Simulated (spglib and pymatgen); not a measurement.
EuSn2Ir in Cmcm

Space group Cmcm (No. 63); a = 4.384 Å, b = 11.256 Å, c = 7.562 Å, α = β = γ = 90.00°

```tsv
atom	site	symmetry	x	y	z
Eu	4c	m2m	0.0000	0.4352	0.2500
Sn	8f	m..	0.0000	0.1494	0.0481
Ir	4c	m2m	0.0000	0.7114	0.2500
```

The cell is strained by +2 % along [001]; perpendicular directions and fractional coordinates are kept.

### Question
Give the symmetry of the changed crystal and its independent sites.

### Answer
Orthorhombic, point group mmm (order 8, from 8), Pearson symbol oS16. (No energy is implied.) Sites in one of the equivalent settings:

Space group Cmcm (No. 63); a = 4.3838 Å, b = 11.2563 Å, c = 7.7131 Å, α = 90.00°, β = 90.00°, γ = 90.00°

| atom | site | symmetry | x | y | z |
|---|---|---|---|---|---|
| Eu | 4c | m2m | 0.0000 | 0.4352 | 0.2500 |
| Sn | 8f | m.. | 0.0000 | 0.1494 | 0.0481 |
| Ir | 4c | m2m | 0.0000 | 0.7114 | 0.2500 |

The structure is the DFT-relaxed one (GGA, GGA+U or r2SCAN) of Materials Project entry mp-22742. Analysis: spglib and pymatgen, 0.01 Å.
